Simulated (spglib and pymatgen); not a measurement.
Simulated powder pattern, Co Kα, λ = 1.79026 Å (kinematic, ideal powder, no thermal factors, no anomalous dispersion; the 14 strongest lines at most, above 1 %, up to 2θ = 90°):

```json
[
 {"2θ (°)": "26.00", "I/Imax (%)": "9.3"},
 {"2θ (°)": "30.59", "I/Imax (%)": "11"},
 {"2θ (°)": "31.46", "I/Imax (%)": "13"},
 {"2θ (°)": "41.36", "I/Imax (%)": "86"},
 {"2θ (°)": "42.08", "I/Imax (%)": "17"},
 {"2θ (°)": "42.95", "I/Imax (%)": "100"},
 {"2θ (°)": "45.13", "I/Imax (%)": "23"},
 {"2θ (°)": "49.08", "I/Imax (%)": "40"},
 {"2θ (°)": "51.56", "I/Imax (%)": "18"},
 {"2θ (°)": "52.79", "I/Imax (%)": "20"},
 {"2θ (°)": "68.87", "I/Imax (%)": "14"},
 {"2θ (°)": "74.95", "I/Imax (%)": "14"},
 {"2θ (°)": "86.53", "I/Imax (%)": "11"},
 {"2θ (°)": "87.60", "I/Imax (%)": "14"}
]
```

Q: Pick the candidate that matches the pattern.
A. HoZn3, Pnma (No. 62), a = 6.6029 Å, b = 4.3101 Å, c = 9.9737 Å, α = β = γ = 90.00°
B. ZnO, P6₃mc (No. 186), a = b = 3.2373 Å, c = 5.2221 Å, α = β = 90.00°, γ = 120.00°
C. ZnS, P3m1 (No. 156), a = b = 3.8051 Å, c = 24.9159 Å, α = β = 90.00°, γ = 120.00°
D. HoZn12, I4/mmm (No. 139), a = b = 8.7924 Å, c = 5.0607 Å, α = β = γ = 90.00°

A: A, HoZn3, Pnma (No. 62), a = 6.6029 Å, b = 4.3101 Å, c = 9.9737 Å, α = β = γ = 90.00°

Other candidates: HoZn12, DFT-relaxed, Materials Project mp-1103837; ZnO, DFT-relaxed, Materials Project mp-2133; ZnS, DFT-relaxed, Materials Project mp-556395.

Coordinates from mp-30736 of the Materials Project (computed, not measured). (spglib and pymatgen; tolerance 0.01 Å.)
